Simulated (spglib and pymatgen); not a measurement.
**Cd2Os2O7 in Fd-3m**

Space group Fd-3m, origin choice 1 (No. 227); a = b = c = 10.309 Å, α = β = γ = 90.00°

```csv
atom,site,symmetry,x,y,z
Cd,16d,.-3m,0.6250,0.6250,0.6250
Os,16c,.-3m,0.1250,0.1250,0.1250
O,8b,-43m,0.5000,0.5000,0.5000
O,48f,2.mm,0.0000,0.0000,0.1924
```

**Question.** Decompose the zone-centre vibrations into irreducible representations and say which are IR or Raman active.

**Answer.** Point group m-3m, 22 atoms in the primitive cell, 66 modes. Γ = A1g + Eg + 2T1g + 4T2g + 3A2u + 3Eu + 8T1u + 4T2u. Acoustic: T1u. IR active: 7T1u. Raman active: A1g + Eg + 4T2g. Silent: 2T1g + 3A2u + 3Eu + 4T2u. (Labels as in phonopy's character tables, standard setting.)

Coordinates from mp-5950 of the Materials Project (computed, not measured). Worked out with spglib and pymatgen to 0.01 Å.
